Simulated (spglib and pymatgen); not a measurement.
## SnPbS2 structure problem

The cell below is in an arbitrary setting: basis, origin, orientation and order of atoms are not standard.

```yaml
crystal:
  lattice:
    - [10.53878, 3.16456, -7.22797]
    - [-1.26512, 0.81346, -3.81409]
    - [-12.09162, 2.73822, 0.18754]
  atoms:
    - { symbol: Pb, position: [0.07168, 0.02247, 0.84601] }
    - { symbol: Pb, position: [0.35156, 0.96271, 0.62589] }
    - { symbol: S, position: [0.49796, 0.70647, 0.23573] }
    - { symbol: S, position: [0.45361, 0.99653, 0.49002] }
    - { symbol: S, position: [0.96963, 0.46449, 0.50604] }
    - { symbol: S, position: [0.92528, 0.35183, 0.16305] }
    - { symbol: Sn, position: [0.58176, 0.75776, 0.10064] }
    - { symbol: Sn, position: [0.84148, 0.73832, 0.86036] }
```

Question: What is the symmetry of this crystal? Give space group, standard cell and sites.

Answer: Orthorhombic, point group mm2, Pearson symbol oP8; the primitive cell holds 8 atoms. Sites, in one of the equivalent choices of origin:

Space group Pmc2₁ (No. 26); a = 4.100 Å, b = 4.425 Å, c = 11.702 Å, α = 90.00°, β = 90.00°, γ = 90.00°

```json
[
 {"atom": "Sn", "site": "2b", "symmetry": "m..", "x": "0.5000", "y": "0.3701", "z": "0.3730"},
 {"atom": "Pb", "site": "2a", "symmetry": "m..", "x": "0.0000", "y": "0.1399", "z": "0.6175"},
 {"atom": "S", "site": "2a", "symmetry": "m..", "x": "0.0000", "y": "0.2420", "z": "0.8554"},
 {"atom": "S", "site": "2b", "symmetry": "m..", "x": "0.5000", "y": "0.2863", "z": "0.1541"}
]
```

Structure: Materials Project mp-1218951, relaxed with DFT. (spglib and pymatgen; tolerance 0.01 Å.)
